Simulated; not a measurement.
C3H4O, SMILES `C1[C@@H]2O[C@H]12` (charge 0, multiplicity 1).

Cartesian coordinates (Å):
```xyz
8

C      0.8532     0.0016     0.2235
C     -0.4235     0.7083    -0.1203
O     -1.2566     0.0220     0.8442
C     -0.4285    -0.7097    -0.0910
H      1.6170    -0.0171    -0.5490
H      1.2066     0.0216     1.2507
H     -0.7789     1.4532    -0.8094
H     -0.7893    -1.4799    -0.7486
```
Charge 0, multiplicity 1.

Frozen-core energies in 6-31g from the program at a geometry from B3LYP-D3(BJ)/def2-TZVP; the HF reference has <S^2> = 0.00 and the T1 diagnostic is 0.010.

```csv
level,energy (Ha)
HF,-190.54676
MP2,-190.93932
CCSD,-190.96618
```

Q: Estimate the energies of CCSD(T), CCSDT and CCSDT(Q), and give each level's difference from CCSDT(Q).

A: 
```json
[
 {"level": "MP2", "energy (Ha)": "-190.93932", "difference from CCSDT(Q) (mHa)": "40.97"},
 {"level": "CCSD", "energy (Ha)": "-190.96618", "difference from CCSDT(Q) (mHa)": "14.11"},
 {"level": "CCSD(T)", "energy (Ha)": "-190.97829", "difference from CCSDT(Q) (mHa)": "2.00"},
 {"level": "CCSDT", "energy (Ha)": "-190.97880", "difference from CCSDT(Q) (mHa)": "1.49"},
 {"level": "CCSDT(Q)", "energy (Ha)": "-190.98029", "difference from CCSDT(Q) (mHa)": "0.00"}
]
```
